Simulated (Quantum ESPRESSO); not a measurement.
Field gradients of NaGaH$_{8}$(NF$_{3}$)$_{2}$ from PBE PAW (JTH datasets; density from pw.x of a modified build of Quantum ESPRESSO, gradients reconstructed from it by a script), 30 Ha, k-mesh 5×5×5 through Γ:

```xyz
18
Lattice="0.0000 4.2856 4.2856 4.2856 0.0000 4.2856 4.2856 4.2856 0.0000" Properties=species:S:1:pos:R:3 pbc="T T T"
Na     4.2856     4.2856     4.2856
Ga     0.0000     0.0000     0.0000
H      2.7372     2.7372     1.5485
H      5.8341     5.8341     7.0228
H      5.8341     7.0228     5.8341
H      2.7372     1.5485     2.7372
H      1.5485     1.5485     1.5485
H      7.0228     7.0228     7.0228
H      7.0228     5.8341     5.8341
H      1.5485     2.7372     2.7372
N      2.1428     2.1428     2.1428
N      6.4285     6.4285     6.4285
F      4.2856     6.6449     4.2856
F      4.2856     1.9264     4.2856
F      1.9264     4.2856     4.2856
F      6.6449     4.2856     4.2856
F      4.2856     4.2856     6.6449
F      4.2856     4.2856     1.9264
```
The geometry is a computed Materials Project entry, not a measured one. It is NaGaH8(NF3)2 in Fm-3m; whether this form has been observed was not checked. Stability against distortions was not tested.

Vzz is the sum of three terms, each taken along its main axis: the smooth valence density, the ions (nucleus and frozen core) with the augmentation charges of all other spheres, and the all-electron minus smooth density in the atom's own sphere. The split hangs on the datasets.  Cores are frozen. Against all-electron runs on small test molecules, this scheme's |Vzz| missed by −3 to +1 % on H, −6 to +4 % (−29 % in KF) on F.

| site | smooth valence density | ions and other spheres | own sphere | Vzz (a.u.) |
|---|---|---|---|---|
| H (atoms 3, 4, 5, 6, 7, 8, …) | -1.187 | 1.505 | ___ | ___ |
| F (atoms 13, 14, 15, 16, 17, 18) | -0.097 | 0.259 | ___ | ___ |

Task: What belongs in the gaps?

Result: 
- H (atoms 3, 4, 5, 6, 7, 8, …), own sphere: -0.004
- H (atoms 3, 4, 5, 6, 7, 8, …), Vzz (a.u.): 0.314
- F (atoms 13, 14, 15, 16, 17, 18), own sphere: 0.774
- F (atoms 13, 14, 15, 16, 17, 18), Vzz (a.u.): 0.935
